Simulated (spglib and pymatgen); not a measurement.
```cif
data_Au6Eu2In6
_chemical_formula_sum 'Eu2 In6 Au6'
_space_group_name_H-M_alt 'Pmmn :1'
_space_group_IT_number 59
_space_group_name_Hall 'P 2 2ab -1ab'
_cell_length_a 4.56752
_cell_length_b 7.74061
_cell_length_c 9.18198
_cell_angle_alpha 90.000
_cell_angle_beta 90.000
_cell_angle_gamma 90.000
loop_
_space_group_symop_operation_xyz
  'x, y, z'
  '-x, -y, z'
  'x+1/2, -y+1/2, -z'
  '-x+1/2, y+1/2, -z'
  '-x+1/2, -y+1/2, -z'
  'x+1/2, y+1/2, -z'
  '-x, y, z'
  'x, -y, z'
loop_
_atom_site_label
_atom_site_type_symbol
_atom_site_symmetry_multiplicity
_atom_site_Wyckoff_symbol
_atom_site_fract_x
_atom_site_fract_y
_atom_site_fract_z
_atom_site_occupancy
Eu1 Eu 2 b 0.50000 0.00000 0.22433 1
In1 In 2 a 0.00000 0.00000 0.86696 1
In2 In 4 e 0.00000 0.29967 0.38502 1
Au1 Au 4 e 0.00000 0.26492 0.09077 1
Au2 Au 2 a 0.00000 0.00000 0.55127 1
```

Problem. Compute the powder pattern for Fe Kα radiation (λ = 1.93735 Å).

Solution. Simulated powder pattern, Fe Kα, λ = 1.93735 Å (kinematic, ideal powder, no thermal factors, no anomalous dispersion; the 30 strongest lines at most, above 1 %, up to 2θ = 90°):

| 2θ (°) | I/Imax (%) | hkl |
|---|---|---|
| 12.11 | 4.7 | (001) |
| 24.36 | 8.1 | (002) |
| 31.08 | 5.7 | (111) |
| 31.52 | 16 | (021) |
| 37.84 | 21 | (112) |
| 38.22 | 4.8 | (022) |
| 39.79 | 28 | (013) |
| 40.31 | 100 | (121) |
| 44.79 | 22 | (103) |
| 45.92 | 7.8 | (122) |
| 47.28 | 4.7 | (113) |
| 47.59 | 8.5 | (023) |
| 49.92 | 6.1 | (004) |
| 50.19 | 41 | (200) |
| 51.09 | 14 | (130) |
| 54.24 | 44 | (123) |
| 56.37 | 15 | (104) |
| 57.38 | 12 | (132) |
| 58.76 | 11 | (024) |
| 60.08 | 17 | (040) |
| 60.49 | 6.0 | (221) |
| 65.89 | 13 | (213) |
| 71.67 | 5.3 | (223) |
| 74.22 | 8.3 | (134) |
| 77.96 | 4.4 | (143) |
| 80.87 | 9.3 | (224) |
| 82.01 | 15 | (240) |
| 86.98 | 10 | (144) |
| 87.54 | 13 | (321) |
| 89.05 | 8.2 | (053) |

Structure: Materials Project mp-606777, relaxed with DFT. By spglib and pymatgen, symprec 0.01 Å.
